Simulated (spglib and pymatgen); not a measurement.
Simulated powder pattern, Fe Kα, λ = 1.93735 Å (kinematic, ideal powder, no thermal factors, no anomalous dispersion; the 14 strongest lines at most, above 1 %, up to 2θ = 90°):

```json
[
 {"2θ (°)": "20.43", "I/Imax (%)": "1.4"},
 {"2θ (°)": "33.67", "I/Imax (%)": "100"},
 {"2θ (°)": "39.71", "I/Imax (%)": "4.4"},
 {"2θ (°)": "41.56", "I/Imax (%)": "6.4"},
 {"2θ (°)": "48.36", "I/Imax (%)": "31"},
 {"2θ (°)": "53.02", "I/Imax (%)": "4.4"},
 {"2θ (°)": "60.23", "I/Imax (%)": "36"},
 {"2θ (°)": "64.30", "I/Imax (%)": "1.5"},
 {"2θ (°)": "70.80", "I/Imax (%)": "18"},
 {"2θ (°)": "80.74", "I/Imax (%)": "21"},
 {"2θ (°)": "85.58", "I/Imax (%)": "1.4"}
]
```

Q: Pick the candidate that matches the pattern.
A) Cs3FeF6, Fm-3m (No. 225), a = b = c = 9.4589 Å, α = β = γ = 90.00°
B) ZnFeF6, R-3, hexagonal axes (No. 148), a = b = 5.1852 Å, c = 13.2052 Å, α = β = 90.00°, γ = 120.00°
C) Rb3FeF6, Fm-3m (No. 225), a = b = c = 9.0635 Å, α = β = γ = 90.00°
D) NaFeF3, Cmcm (No. 63), a = 3.1076 Å, b = 10.1349 Å, c = 7.3093 Å, α = β = γ = 90.00°

A: A, Cs3FeF6, Fm-3m (No. 225), a = b = c = 9.4589 Å, α = β = γ = 90.00°

Other candidates: ZnFeF6, DFT-relaxed, Materials Project mp-1396958; Rb3FeF6, DFT-relaxed, Materials Project mp-1113833; NaFeF3, DFT-relaxed, Materials Project mp-1078217.

Structure: Materials Project mp-1205629, relaxed with DFT. Worked out with spglib and pymatgen to 0.01 Å.
